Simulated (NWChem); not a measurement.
|  | SMILES | formula | geometry optimised at |
|---|---|---|---|
| A | [Mg]([O]C)[CH3] | C2H6MgO | PBE0/def2-SVP |
| B | [Te]([SiH3])Br | SiH3TeBr | PBE0/def2-SVP |
| C | [OH][GaH][Cl] | GaH2OCl | PBE0/def2-SVP |
| D | [CH3][Be][NH2] | CH5BeN | PBE0/def2-SVP |

Question: Rank by dipole moment, lowest first, as NWChem gives it at PBE/def2-TZVP; def2 core potentials past Kr. Flexible species stand in one conformer each, which need not be the lowest.

Answer: A (0.59 D), D (1.10 D), B (1.71 D), C (2.86 D)
